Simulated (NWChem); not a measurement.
System: Sb4 cation, doublet; SMILES of the neutral closed-shell parent [Sb]12[Sb]3[Sb]1[Sb]23

The following NWChem deck was run.

```
start job
memory heap 200 mb stack 900 mb global 1100 mb
charge 1
geometry units angstroms
  Sb     1.714560    -0.119272    -0.409768
  Sb    -1.076981    -1.220800    -0.686740
  Sb    -0.092087    -0.207275     1.752258
  Sb    -0.545493     1.547347    -0.655751
end
basis spherical
  * library def2-svp
end
ecp
  Sb library def2-ecp
end
dft
  odft
  mult 2
  xc xpbe96 cpbe96
  disp vdw 4
  iterations 150
end
driver
  maxiter 120
end
task dft optimize
```

Excerpt of the output:

```
             Northwest Computational Chemistry Package (NWChem) 7.3.0
             --------------------------------------------------------

 D2D symmetry detected

                             Geometry "geometry" -> ""
                             -------------------------

 Output coordinates in angstroms (scale by  1.889725989 to convert to a.u.)

  No.       Tag          Charge          X              Y              Z
 ---- ---------------- ---------- -------------- -------------- --------------
    1 Sb                  51.0000     1.06552680     1.06552680    -0.92258188
    2 Sb                  51.0000    -1.06552680    -1.06552680    -0.92258188
    3 Sb                  51.0000     1.06552680    -1.06552680     0.92258188
    4 Sb                  51.0000    -1.06552680     1.06552680     0.92258188

 Effective nuclear repulsion energy (a.u.)    2866.5124290964

      Symmetry information
      --------------------

 Group name             D2d
 Group number             32
 Group order               8
 No. of unique centers     1

                                Z-matrix (autoz)
                                --------

 Units are Angstrom for bonds and degrees for angles

      Type          Name      I     J     K     L     M      Value
      ----------- --------  ----- ----- ----- ----- ----- ----------
    1 Stretch                  1     2                       3.01376
    2 Stretch                  1     3                       2.81887
    3 Stretch                  1     4                       2.81887
    4 Stretch                  2     3                       2.81887
    5 Stretch                  2     4                       2.81887
    6 Stretch                  3     4                       3.01376
    7 Bend                     1     2     3                57.68525
    8 Bend                     1     2     4                57.68525
    9 Bend                     1     3     2                64.62951
   10 Bend                     1     3     4                57.68525
   11 Bend                     1     4     2                64.62951
   12 Bend                     1     4     3                57.68525
   13 Bend                     2     1     3                57.68525
   14 Bend                     2     1     4                57.68525
   15 Bend                     2     3     4                57.68525
   16 Bend                     2     4     3                57.68525
   17 Bend                     3     1     4                64.62951
   18 Bend                     3     2     4                64.62951
   19 Torsion                  1     2     3     4          66.41560
   20 Torsion                  1     2     4     3         -66.41560
   21 Torsion                  1     3     2     4         -66.41560
   22 Torsion                  1     3     4     2          78.47469
   23 Torsion                  1     4     2     3          66.41560
   24 Torsion                  1     4     3     2         -78.47469
   25 Torsion                  2     1     3     4         -66.41560
   26 Torsion                  2     1     4     3          66.41560
   27 Torsion                  2     3     1     4          66.41560
   28 Torsion                  2     4     1     3         -66.41560
   29 Torsion                  3     1     2     4          78.47469
   30 Torsion                  3     2     1     4         -78.47469

                           NWChem Geometry Optimization
                           ----------------------------

 maximum gradient threshold         (gmax) =   0.000450
 rms gradient threshold             (grms) =   0.000300
 maximum cartesian step threshold   (xmax) =   0.001800
 rms cartesian step threshold       (xrms) =   0.001200
 fixed trust radius                (trust) =   0.300000
 source of zmatrix                         =   autoz

          -------------------
          Energy Minimization
          -------------------

 Using diagonal initial Hessian
 Scaling for Hessian diagonals: bonds = 1.00  angles = 0.25  torsions = 0.10

          --------
          Step   0

                                 NWChem DFT Module
                                 -----------------

 Summary of "ao basis" -> "ao basis" (spherical)
 ------------------------------------------------------------------------------
       Tag                 Description            Shells   Functions and Types
 ---------------- ------------------------------  ------  ---------------------
 Sb                         def2-svp                10       26   4s4p2d

      Symmetry analysis of basis
      --------------------------

        a1         18
        a2          8
        b1          8
        b2         18
        e          52

            General Information
            -------------------
          SCF calculation type: DFT
          Wavefunction type:  spin polarized.
          No. of atoms     :     4
          No. of electrons :    91
           Alpha electrons :    46
            Beta electrons :    45
          Charge           :     1
          Spin multiplicity:     2
          Use of symmetry is: on ; symmetry adaption is: on
          Maximum number of iterations: 150
          AO basis - number of functions:   104
                     number of shells:    40
          Convergence on energy requested:  1.00D-06
          Convergence on density requested:  1.00D-05
          Convergence on gradient requested:  5.00D-04

              XC Information
              --------------
          PerdewBurkeErnzerhof Exchange Functional  1.000
            Perdew 1991 LDA Correlation Functional  1.000 local
           PerdewBurkeErnz. Correlation Functional  1.000 non-local

[...]

      ----------------------
      Optimization converged
      ----------------------

  Step       Energy      Delta E   Gmax     Grms     Xrms     Xmax
  ---- ---------------- -------- -------- -------- -------- --------
@    3    -960.88395092 -3.3D-07  0.00001  0.00000  0.00091  0.00094
                                     ok       ok       ok       ok

                                Z-matrix (autoz)
                                --------

 Units are Angstrom for bonds and degrees for angles

      Type          Name      I     J     K     L     M      Value     Gradient
      ----------- --------  ----- ----- ----- ----- ----- ---------- ----------
    1 Stretch                  1     2                       3.06936   -0.00001
    2 Stretch                  1     3                       2.82699   -0.00001
    3 Stretch                  1     4                       2.82699   -0.00001
    4 Stretch                  2     3                       2.82699   -0.00001
    5 Stretch                  2     4                       2.82699   -0.00001
    6 Stretch                  3     4                       3.06936   -0.00001
    7 Bend                     1     2     3                57.12097    0.00000
    8 Bend                     1     2     4                57.12097    0.00000
    9 Bend                     1     3     2                65.75805   -0.00000
   10 Bend                     1     3     4                57.12097    0.00000
   11 Bend                     1     4     2                65.75805   -0.00000
   12 Bend                     1     4     3                57.12097    0.00000
   13 Bend                     2     1     3                57.12097    0.00000
   14 Bend                     2     1     4                57.12097    0.00000
   15 Bend                     2     3     4                57.12097    0.00000
   16 Bend                     2     4     3                57.12097    0.00000
   17 Bend                     3     1     4                65.75805   -0.00000
   18 Bend                     3     2     4                65.75805   -0.00000
   19 Torsion                  1     2     3     4          65.30135    0.00000
   20 Torsion                  1     2     4     3         -65.30135   -0.00000
   21 Torsion                  1     3     2     4         -65.30135   -0.00000
   22 Torsion                  1     3     4     2          80.54293   -0.00000
   23 Torsion                  1     4     2     3          65.30135    0.00000
   24 Torsion                  1     4     3     2         -80.54293    0.00000
   25 Torsion                  2     1     3     4         -65.30135   -0.00000
   26 Torsion                  2     1     4     3          65.30135    0.00000
   27 Torsion                  2     3     1     4          65.30135    0.00000
   28 Torsion                  2     4     1     3         -65.30135   -0.00000
   29 Torsion                  3     1     2     4          80.54293   -0.00000
   30 Torsion                  3     2     1     4         -80.54293    0.00000

                         Geometry "geometry" -> "geometry"
                         ---------------------------------

 Output coordinates in angstroms (scale by  1.889725989 to convert to a.u.)

  No.       Tag          Charge          X              Y              Z
 ---- ---------------- ---------- -------------- -------------- --------------
    1 Sb                  51.0000     1.08518115     1.08518115    -0.90572904
    2 Sb                  51.0000    -1.08518115    -1.08518115    -0.90572904
    3 Sb                  51.0000     1.08518115    -1.08518115     0.90572904
    4 Sb                  51.0000    -1.08518115     1.08518115     0.90572904

 Effective nuclear repulsion energy (a.u.)    2844.3605726796

      Symmetry information
      --------------------

 Group name             D2d
 Group number             32
 Group order               8
 No. of unique centers     1

                Final and change from initial internal coordinates
                --------------------------------------------------

                                Z-matrix (autoz)
                                --------

 Units are Angstrom for bonds and degrees for angles

[...]
```

Level: PBE-D3(BJ)/def2-SVP with def2 effective core potentials on Sb, spin-unrestricted. In the optimisation the excess spin sits in a1 (D2d, its own frame). No frequency run checked for a minimum. The spin multiplicity was typed, not searched, and may not be the lowest. def2 effective core potentials on Sb; no spin-orbit coupling.
